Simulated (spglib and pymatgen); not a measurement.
```cif
data_Bi4Rb12
_chemical_formula_sum 'Rb12 Bi4'
_space_group_name_H-M_alt 'Fm-3m'
_space_group_IT_number 225
_space_group_name_Hall '-F 4 2 3'
_cell_length_a 9.01672
_cell_length_b 9.01672
_cell_length_c 9.01672
_cell_angle_alpha 90.000
_cell_angle_beta 90.000
_cell_angle_gamma 90.000
loop_
_atom_site_label
_atom_site_type_symbol
_atom_site_symmetry_multiplicity
_atom_site_Wyckoff_symbol
_atom_site_fract_x
_atom_site_fract_y
_atom_site_fract_z
_atom_site_occupancy
Rb1 Rb 8 c 0.25000 0.25000 0.25000 1
Rb2 Rb 4 b 0.50000 0.50000 0.50000 1
Bi1 Bi 4 a 0.00000 0.00000 0.00000 1
```

Question: What layers does a cut along (211) meet, and what is the surface unit cell?

Answer: Surface mesh 6.376 Å × 15.617 Å, angle 90.0°, area 99.57 Å². The stacking repeats (up to a lateral shift) every 1.841 Å. Layers (atoms within 0.1 Å grouped), per mesh:

```csv
layer,height (Å),atoms,gap to next (Å)
1,0.00,Bi Rb3,1.84
```

Coordinates from mp-23304 of the Materials Project (computed, not measured). By spglib and pymatgen, symprec 0.01 Å.
